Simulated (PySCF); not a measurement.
Gas-phase reaction: WOF4 + 3 O2 ⇌ WO3 + 4 FO

Method: PySCF energies plus ideal-gas RRHO corrections (1 bar). † marks an energy on the PBE0/def2-TZVP geometry and frequencies; other levels use their own. MP2 and CCSD(T) freeze the core. Open shells (unrestricted): O2 (multiplicity 3), FO (multiplicity 2); the rest are closed-shell singlets. Spin-orbit splitting is ignored; it lowers the true energy and changes the entropy of FO. B3LYP is the form with VWN-RPA correlation. W: scalar-relativistic def2 core potential, no spin-orbit coupling. MP2 isn't extrapolated to the basis-set limit. CCSD(T) isn't extrapolated to the basis-set limit. Warning, large T1 diagnostic: WO3, WOF4 (CCSD(T)/def2-TZVPP†).

| level | ΔH°(298 K), kJ |
|---|---|
| B3LYP/def2-TZVP† | 1522 |
| BLYP/def2-TZVP† | 1465 |
| CCSD(T)/def2-TZVPP† | ? |
| M06-2X/def2-TZVP† | ? |
| MP2/def2-SVP† | 1652 |
| MP2/def2-TZVPP† | 1613 |
| PBE/def2-TZVP† | 1497 |
| PBE0/def2-TZVP | ? |
| r2SCAN/def2-TZVP† | ? |
| LDA/def2-TZVP† | 1608 |
| ωB97X-V/def2-TZVP† | 1574 |

**Question.** Fill in the missing entries.

**Answer.** 
- CCSD(T)/def2-TZVPP†, ΔH°(298 K), kJ: 1533
- M06-2X/def2-TZVP†, ΔH°(298 K), kJ: 1589
- PBE0/def2-TZVP, ΔH°(298 K), kJ: 1548
- r2SCAN/def2-TZVP†, ΔH°(298 K), kJ: 1575
